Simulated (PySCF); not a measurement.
Gas-phase reaction: 2 InCl2 + 2 InH + 3 H2 → 4 InH2Cl

Computed with PySCF and rigid-rotor harmonic-oscillator thermochemistry at 1 bar. † marks an energy on the PBE0/def2-TZVP geometry and frequencies; other levels use their own. Open shells (unrestricted): InCl2 (multiplicity 2); the rest are closed-shell singlets. In: scalar-relativistic def2 core potential, no spin-orbit coupling. InCl2, InH, InH2Cl: computed as isolated molecules; such fragments, hydroxides, amides, oligomers or adducts are transient or little studied in the gas.

PBE0/def2-QZVP† gives ΔH°(298 K) = -183 kJ.

### Question
What do ωB97X-V/def2-TZVP†, PBE0/def2-SVP†, PBE0/def2-TZVP give?

### Answer
ωB97X-V/def2-TZVP†: -234 kJ; PBE0/def2-SVP†: -182 kJ; PBE0/def2-TZVP: -179 kJ. For scale, ΔH°(298 K) is -183 kJ at this level, -208 kJ at ωB97M-V/def2-TZVP†, and runs from -267 to -1 kJ over the 18 levels computed.
